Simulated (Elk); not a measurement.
Band structure of CdPd (P1, 2 atoms in the cell).

```
CELL_PARAMETERS angstrom
      3.03726     0.00000     0.00000
      0.00000     3.03726     0.00000
      0.00000     0.00000     3.69349
ATOMIC_POSITIONS crystal
  Cd 0.98910 0.00840 0.99958
  Pd 0.51090 0.49160 0.50042
```

Level of theory: LDA (PW92), all-electron FP-LAPW, Elk's shipped species files, APW+lo basis with extra local orbitals run with Elk.

Settings: rgkmax = 7.5; swidth = 0.00367493 Ha; ngridk = 9 9 8; gmaxvr = 14 1/bohr; nxlo = 2; lorbcnd = true; lmaxi = 3; maxscl = 100.

The starting cell comes from a database of computed structures (which also holds hypothetical and non-ambient phases and stackings), without a prior relaxation at this level. Its atoms were displaced at random from the sites of space group no. 123. Spin polarisation is off. Values depend on the basis (sphere radii, cutoffs, local orbitals), which need not be converged.

Levels in eV from the Fermi level, bands 15 to 22:
```tsv
point	15	16	17	18	19	20	21	22
Γ	-3.11	-1.72	-1.71	-1.43	2.78	8.06	8.07	8.72
X	-3.41	-3.40	-2.40	-1.92	0.22	9.76	9.86	10.14
M	-2.16	-2.15	-0.83	0.00	0.03	4.57	5.31	10.07
Z	-3.74	-2.36	-2.35	-1.80	-1.52	12.41	12.48	13.46
R	-1.95	-1.76	-1.47	-1.35	-0.72	2.98	3.57	13.67
A	-4.00	-1.65	-0.83	3.55	5.37	5.44	5.47	5.50
```

Bands cross the Fermi level along this path, so the cell is metallic at this level.
